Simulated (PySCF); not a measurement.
Gas-phase reaction: BCl2OH → BOCl + HCl

Method: PySCF energies (xtb for GFN2) plus ideal-gas RRHO corrections (1 bar). † marks an energy on the PBE0/def2-TZVP geometry and frequencies; other levels use their own. MP2 and CCSD(T) freeze the core. 6-31G* has spherical d functions here. All species are closed-shell singlets. BCl2OH: computed as isolated molecules; such fragments, hydroxides, amides, oligomers or adducts are transient or little studied in the gas. MP2 isn't extrapolated to the basis-set limit; its ΔH°(298 K) is 144.7 kJ in def2-SVP and 149.6 kJ in def2-TZVPP. CCSD(T) isn't extrapolated to the basis-set limit; its ΔH°(298 K) is 143.3 kJ in def2-SVP and 148.1 kJ in def2-TZVPP. The harmonic model lacks anharmonicity and excited electronic states, which grow with temperature; levels with a mode under 35 cm⁻¹ are left out. Internal rotation in BCl2OH is treated as a harmonic vibration of one conformer, which makes the entropy rough.

| level | ΔE electronic, kJ | ΔH°(298 K), kJ | ΔS°(298 K), J/K | ΔG°(1800 K), kJ |
|---|---|---|---|---|
| CCSD(T)/def2-TZVPP† | 160 | 148 | 127 | -80 |
| GFN2-xTB | 76 | 65 | 125 | -155 |
| HF/6-31G* | 167 | 154 | 128 | -77 |
| HF/def2-TZVP† | 163 | 150 | 127 | -77 |
| MP2/def2-SVP† | 157 | 145 | 127 | -83 |
| MP2/def2-TZVPP† | 162 | 150 | 127 | -78 |
| PBE/def2-TZVP† | 159 | 147 | 127 | -81 |
| PBE0/def2-SVP† | 191 | 178 | 127 | -49 |
| LDA/def2-TZVP† | 202 | 190 | 127 | -38 |
| ωB97M-V/def2-TZVP† | 170 | 158 | 127 | -70 |
| ωB97X-V/def2-TZVP† | 174 | 161 | 127 | -66 |
ΔH° is lowest at GFN2-xTB and highest at LDA/def2-TZVP†. No reference value is set beside these.
